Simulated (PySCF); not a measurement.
Gas-phase reaction: 2 SiI2 + 3 Cl → SiI4 + SiCl3

Computed with PySCF and rigid-rotor harmonic-oscillator thermochemistry at 1 bar. † marks an energy on the PBE0/def2-TZVP geometry and frequencies. MP2 freezes the core. Open shells (unrestricted): Cl (multiplicity 2, electronic degeneracy 6), SiCl3 (multiplicity 2); the rest are closed-shell singlets. Spin-orbit splitting is ignored; it lowers the true energy and changes the entropy of Cl. I: scalar-relativistic def2 core potential, no spin-orbit coupling. MP2 isn't extrapolated to the basis-set limit; its ΔH°(298 K) is -946.0 kJ in def2-SVP and -1054.2 kJ in def2-TZVPP. The harmonic model lacks anharmonicity and excited electronic states, which grow with temperature; levels with a mode under 35 cm⁻¹ are left out. Soft modes under 120 cm⁻¹ make the harmonic entropy rough for SiI2, SiI4.

| level | ΔE electronic, kJ | ΔH°(298 K), kJ | ΔS°(298 K), J/K | ΔG°(2500 K), kJ |
|---|---|---|---|---|
| HF/def2-TZVP† | -784 | -776 | -413 | 233 |
| MP2/def2-TZVPP† | -1063 | -1054 | -413 | -45 |
| PBE/def2-TZVP† | -992 | -984 | -413 | 25 |
| PBE0/def2-QZVP† | -1005 | -996 | -413 | 13 |
| PBE0/def2-SVP† | -975 | -966 | -413 | 43 |
| r2SCAN/def2-TZVP† | -1038 | -1030 | -413 | -20 |
| ωB97M-V/def2-TZVP† | -1008 | -1000 | -413 | 10 |
ΔH° is lowest at MP2/def2-TZVPP† and highest at HF/def2-TZVP†. No reference value is set beside these.
